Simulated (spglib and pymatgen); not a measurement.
## NbIr$_{3}$ in Pm-3m

Space group Pm-3m (No. 221); a = b = c = 3.9134 Å, α = β = γ = 90.00°

```json
[
 {"atom": "Nb", "site": "1a", "symmetry": "m-3m", "x": "0.0000", "y": "0.0000", "z": "0.0000"},
 {"atom": "Ir", "site": "3c", "symmetry": "4/mm.m", "x": "0.0000", "y": "0.5000", "z": "0.5000"}
]
```

In a 2×2×2 supercell of the conventional cell, repeated periodically, the Nb atom at (0.0000, 0.0000, 0.0000) of the first cell is replaced by Sc; no atom relaxes.

Question: Which space group has the crystal after this change?

Answer: Cubic, point group m-3m (order 48, from 48), Pearson symbol cP32. (No energy is implied.) Sites in one of the equivalent settings:

Space group Pm-3m (No. 221); a = b = c = 7.8268 Å, α = β = γ = 90.00°

| atom | site | symmetry | x | y | z |
|---|---|---|---|---|---|
| Sc | 1a | m-3m | 0.0000 | 0.0000 | 0.0000 |
| Nb | 3d | 4/mm.m | 0.0000 | 0.0000 | 0.5000 |
| Nb | 3c | 4/mm.m | 0.0000 | 0.5000 | 0.5000 |
| Nb | 1b | m-3m | 0.5000 | 0.5000 | 0.5000 |
| Ir | 12i | m.m2 | 0.0000 | 0.2500 | 0.2500 |
| Ir | 12j | m.m2 | 0.2500 | 0.2500 | 0.5000 |

Coordinates from mp-1339 of the Materials Project (computed, not measured). Analysis: spglib and pymatgen, 0.01 Å.
